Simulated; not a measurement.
Input file for the program: R-CCSD(T)/aug-cc-pVDZ on C2H3N (SMILES CC#N) with ghost functions, monomers drawn apart or pushed together.

Input for the program:
```yaml
crystal:
  periodic: [false, false, false]
  atoms:
    - {symbol: C, position_ang: [-0.51670359, 0.88930881, 0.12328223]}
    - {symbol: C, position_ang: [-0.67394099, -0.51083012, 0.47996037]}
    - {symbol: N, position_ang: [-0.79563798, -1.61503025, 0.77600419]}
    - {symbol: H, position_ang: [-0.27109626, 1.46462915, 1.01663131]}
    - {symbol: H, position_ang: [0.28544163, 1.00456342, -0.60607065]}
    - {symbol: H, position_ang: [-1.44185687, 1.27477815, -0.30576215]}
basis:
  gaussian:
    orbitals: aug-cc-pVDZ
    ghost_atoms:
      - {symbol: As, position_ang: [-0.06924262, -0.14687350, 3.58380470]}
      - {symbol: H, position_ang: [0.22050221, 0.02797730, 5.07154573]}
      - {symbol: H, position_ang: [0.83874222, -1.36171630, 3.47235490]}
      - {symbol: H, position_ang: [-1.30001823, -1.00073918, 3.84718988]}
magnetization: {spin_polarized: false}
correlation: {method: ccsd_t, electrons: outside_noble_gas}
scf: {lower_state_search: off}
```

Q: Give the final energy of this run.

A: -132.4209 hartree (reference determinant -131.9437, T1 diagnostic 0.012).

Q: How many basis functions does it have, and what does it roughly cost on one machine?

A: 159 functions; around 28 core-seconds (rough).
